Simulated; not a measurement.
DFT, PBE, plane waves, the program's default PAW files: ScTlP2S7, supercell, atoms displaced (from the phase in space group 5, mp-1095287) (P2S7ScTl), 11 atoms. Basis and mesh were picked for this test and aren't claimed converged.

* **cell**: 6.67, 6.67, 6.54 Å; 95.9, 95.9, 98°
* **distance to the nearest atom**: 2.01 to 3.33 Å
* **task**: single point
* **k mesh**: 4×4×4
* **hamiltonian.xc**: pbe
* **kind of files**: paw
* **scf.occupations.method**: fermi_dirac
* **scf.occupations.width**: 0.05 eV
* **output.forces**: true
* **binding of workers (--pin)**: off
* **k-point pools (--kpoint-pools)**: 1
* **memory maximum (--max-ram)**: 8GiB
* **accuracy**: medium (default)
* **basis.precision**: auto (default)
* **basis.xc_grid**: 2 (default)
* **scf.mixing.algorithm**: auto (default)
* **scf.mixing.preconditioner**: auto (default)
* **scf.convergence.dr2_threshold**: 2.84455e-07 (default)
* **scf.lower_state_search**: light (default)
* **k-points after symmetry**: 36
* **bands at the start**: 49
* **electrons**: 76
* **plane waves at Γ**: 5563
* **cutoff (eV)**: 420
* **FFT grid**: 45×45×45
* **symmetry operations**: 1

One run each.

All on 4 threads. Base settings, kept where nothing else is said: scf.eigensolver.kind = auto (default), scf.eigensolver.mixed_precision = false (default), scf.eigensolver.cushion = auto (default), scf.eigensolver.full_accuracy = false (default), scf.algorithm = auto (default) (scf.eigensolver.max_subspace_factor, scf.eigensolver.real_solve not set). The settings tried:
- scf.eigensolver.mixed_precision = true
- scf.eigensolver.kind = davidson, scf.eigensolver.mixed_precision = true
- scf.eigensolver.full_accuracy = true
- scf.eigensolver.kind = davidson, scf.eigensolver.max_subspace_factor = 6
- scf.eigensolver.kind = davidson
- scf.eigensolver.kind = davidson, scf.eigensolver.max_subspace_factor = 2
- scf.algorithm = direct_min
- scf.eigensolver.kind = davidson, scf.eigensolver.cushion = true
- scf.eigensolver.real_solve = false
- the base settings
- scf.algorithm = density_mixing

Task: Which settings need the fewest applications of H to a band, which the most, and do any fail to converge?

Result: Fewest applications of H to a band, with those close behind: scf.eigensolver.real_solve = false (30707); the base settings (30760); scf.algorithm = density_mixing (30760). Most among those that reach the base run's result: scf.algorithm = direct_min (94138). All converged.

```csv
setting,applications of H to a band,"SCF iterations (all cycles of the run, searches included)",end
scf.eigensolver.real_solve = false,30707,7,converged
the base settings,30760,7,converged
scf.algorithm = density_mixing,30760,7,converged
"scf.eigensolver.kind = davidson, scf.eigensolver.max_subspace_factor = 6",36582,6,converged
scf.eigensolver.kind = davidson,40337,7,converged
"scf.eigensolver.kind = davidson, scf.eigensolver.mixed_precision = true",40776,7,converged
scf.eigensolver.mixed_precision = true,40776,7,converged
"scf.eigensolver.kind = davidson, scf.eigensolver.cushion = true",42730,7,converged
"scf.eigensolver.kind = davidson, scf.eigensolver.max_subspace_factor = 2",47422,7,converged
scf.eigensolver.full_accuracy = true,71290,7,converged
scf.algorithm = direct_min,94138,7,converged
```

An iteration's cost differs between solvers, so these counts don't give the time.

Keys are those of the program.
